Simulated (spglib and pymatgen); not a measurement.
Space group P-1 (No. 2); a = 6.130 Å, b = 7.350 Å, c = 8.953 Å, α = 89.90°, β = 87.87°, γ = 72.61°

```
atom  site  symmetry       x       y       z
----  ----  --------  ------  ------  ------
Sr      2i         1  0.1808  0.7068  0.0178
V       2i         1  0.1228  0.4655  0.6600
V       2i         1  0.5391  0.1184  0.6615
V       2i         1  0.8704  0.0291  0.3406
V       2i         1  0.4700  0.3863  0.3373
O       2i         1  0.9214  0.0081  0.1566
O       2i         1  0.0853  0.4654  0.8450
O       2i         1  0.1605  0.4634  0.3983
O       2i         1  0.8316  0.0450  0.5935
O       2i         1  0.8017  0.3030  0.3569
O       2i         1  0.2036  0.2019  0.6290
O       2i         1  0.4351  0.8666  0.1595
O       2i         1  0.4502  0.4145  0.1539
O       2i         1  0.4690  0.3804  0.6048
O       2i         1  0.5292  0.1158  0.3725
```

Problem. Which lines does a powder of this crystal give with neutron radiation (λ = 1.5401 Å)?

Solution. Simulated powder pattern, neutron, λ = 1.5401 Å (kinematic, ideal powder, no thermal factors, coherent scattering alone; the 30 strongest lines at most, above 1 %, up to 2θ = 90°):

| 2θ (°) | d (Å) | I/Imax (%) | hkl |
|---|---|---|---|
| 37.35 | 2.405 | 42 | (-2 0 2) |
| 38.73 | 2.323 | 97 | (222) |
| 38.74 | 2.322 | 97 | (1 -2 2) |
| 39.37 | 2.286 | 21 | (123) |
| 39.43 | 2.283 | 21 | (0 -2 3) |
| 39.64 | 2.271 | 100 | (-1 2 2) |
| 39.72 | 2.267 | 97 | (2 2 -2) |
| 39.83 | 2.261 | 20 | (023) |
| 39.90 | 2.257 | 20 | (1 2 -3)+(031) |
| 40.28 | 2.237 | 56 | (004) |
| 42.42 | 2.129 | 30 | (203) |
| 45.93 | 1.974 | 18 | (2 -2 0) |
| 45.97 | 1.972 | 18 | (320) |
| 46.56 | 1.949 | 46 | (300) |
| 49.55 | 1.838 | 90 | (140) |
| 50.98 | 1.789 | 32 | (005) |
| 65.62 | 1.421 | 23 | (144)+(-2 1 5) |
| 65.75 | 1.419 | 22 | (1 4 -4) |
| 68.19 | 1.374 | 16 | (-4 0 2) |
| 70.30 | 1.338 | 24 | (2 -4 0) |
| 70.38 | 1.336 | 23 | (440) |
| 73.76 | 1.283 | 18 | (145) |
| 73.91 | 1.281 | 17 | (1 4 -5) |
| 76.91 | 1.238 | 17 | (-3 2 4) |
| 82.70 | 1.166 | 16 | (227) |
| 85.53 | 1.134 | 24 | (362) |
| 85.56 | 1.134 | 24 | (0 -6 2) |
| 86.07 | 1.128 | 28 | (062)+(2 4 -6) |
| 86.22 | 1.127 | 26 | (3 6 -2) |
| 88.56 | 1.103 | 17 | (503) |

Coordinates from mp-772957 of the Materials Project (computed, not measured). (spglib and pymatgen; tolerance 0.01 Å.)
